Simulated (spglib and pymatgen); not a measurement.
**Nd₂(Ga₃Co)₃: a form to analyse**

Space group Cmcm (No. 63); a = 12.7022 Å, b = 7.3869 Å, c = 9.5494 Å, α = 90.00°, β = 90.00°, γ = 90.00°

| atom | site | symmetry | x | y | z |
|---|---|---|---|---|---|
| Nd | 8g | ..m | 0.1647 | 0.1670 | 0.2500 |
| Ga | 16h | 1 | 0.3351 | 0.3306 | 0.0679 |
| Ga | 8f | m.. | 0.0000 | 0.3368 | 0.0540 |
| Ga | 4c | m2m | 0.0000 | 0.1270 | 0.7500 |
| Ga | 8g | ..m | 0.3958 | 0.0597 | 0.2500 |
| Co | 4a | 2/m.. | 0.0000 | 0.0000 | 0.0000 |
| Co | 8e | 2.. | 0.3298 | 0.0000 | 0.0000 |

Primitive lattice vectors (Å):
```
 6.3511  -3.6934   0.0000
 6.3511   3.6934   0.0000
 0.0000   0.0000   9.5494
```

Compute the reciprocal basis b1, b2, b3 (a_i·b_j = 2π δ_ij).

rows in 1/Å:
```
 0.4947  -0.8506   0.0000
 0.4947   0.8506   0.0000
 0.0000   0.0000   0.6580
```

Zone volume 0.5537 Å⁻³.

Reduce the Γ-centred 6×6×4 Monkhorst–Pack mesh by symmetry and time reversal: how many points are left?

39 of 144.

The structure is the DFT-relaxed one (GGA, GGA+U or r2SCAN) of Materials Project entry mp-1193443. Analysis: spglib and pymatgen, 0.01 Å.
